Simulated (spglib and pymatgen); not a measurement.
The cell below is in an arbitrary setting: basis, origin, orientation and order of atoms are not standard.

```cif
data_Pd4Sb4Se4
_chemical_formula_sum 'Pd4 Sb4 Se4'
_space_group_name_H-M_alt 'P 1'
_space_group_IT_number 1
_cell_length_a 6.38941
_cell_length_b 6.38941
_cell_length_c 9.03599
_cell_angle_alpha 45.000
_cell_angle_beta 90.000
_cell_angle_gamma 90.000
loop_
_space_group_symop_operation_xyz
  'x, y, z'
loop_
_atom_site_label
_atom_site_type_symbol
_atom_site_fract_x
_atom_site_fract_y
_atom_site_fract_z
_atom_site_occupancy
Pd1 Pd 0.98582 0.79228 0.98724 1
Pd2 Pd 0.48582 0.29228 0.98312 1
Pd3 Pd 0.48994 0.28816 0.48724 1
Pd4 Pd 0.98994 0.79640 0.48312 1
Sb1 Sb 0.61042 0.79228 0.36264 1
Sb2 Sb 0.11042 0.29228 0.60772 1
Sb3 Sb 0.36534 0.54720 0.10772 1
Sb4 Sb 0.86534 0.53736 0.86264 1
Se1 Se 0.87068 0.29228 0.36798 1
Se2 Se 0.60508 0.02668 0.86798 1
Se3 Se 0.37068 0.79228 0.60238 1
Se4 Se 0.10508 0.05788 0.10238 1
```

Problem. Find the space group, the conventional cell and the occupied Wyckoff positions.

Solution. Cubic, point group 23, Pearson symbol cP12; the primitive cell holds 12 atoms. Sites, in one of the equivalent choices of origin:

Space group P2₁3 (No. 198); a = b = c = 6.389 Å, α = β = γ = 90.00°

```tsv
atom	site	symmetry	x	y	z
Sb	4a	.3.	0.1275	0.1275	0.1275
Pd	4a	.3.	0.7521	0.7521	0.7521
Se	4a	.3.	0.3672	0.3672	0.3672
```

The structure is the DFT-relaxed one (GGA, GGA+U or r2SCAN) of Materials Project entry mp-4368. By spglib and pymatgen, symprec 0.01 Å.
